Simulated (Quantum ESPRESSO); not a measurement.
```
Ba2CaO6Se
1.0
    0.00000     4.15623     4.15623
    4.15623     0.00000     4.15623
    4.15623     4.15623     0.00000
Ba Ca Se O
2 1 1 6
Direct
  0.25000   0.25000   0.25000
  0.75000   0.75000   0.75000
  0.00000   0.00000   0.00000
  0.50000   0.50000   0.50000
  0.72225   0.27775   0.27775
  0.27775   0.72225   0.72225
  0.27775   0.72225   0.27775
  0.72225   0.27775   0.72225
  0.27775   0.27775   0.72225
  0.72225   0.72225   0.27775
```
Geometry: a computed entry of the Materials Project; it was not checked against measured cells. It is Ba2CaSeO6 in Fm-3m; whether this form has been observed was not checked. Stability against distortions was not tested. Forces on the atoms reach 0.22 eV/Å at this level.

A lattice sum over point charges, one formal value an element (Ba +2, Ca +2, Se +6, O -2), with no Sternheimer factor, costs far less than a self-consistent run. Taken along the main axis of each site's self-consistent tensor, it gives:

```tsv
site	V along that axis, point charges (a.u.)
O (atoms 5, 6, 7, 8, 9, 10)	0.240
```

**Question.** How do the values of the PAW reconstruction of the field gradient on a scalar-relativistic PBE ground state (a modified build of Quantum ESPRESSO, JTH datasets) compare?

**Answer.** 
```tsv
site	Vzz, PAW (a.u.)	PAW over point charges
O	1.537	6.4
```
  Cores are frozen. Against all-electron runs on small test molecules, this scheme's |Vzz| missed by −2 to +6 % on O.
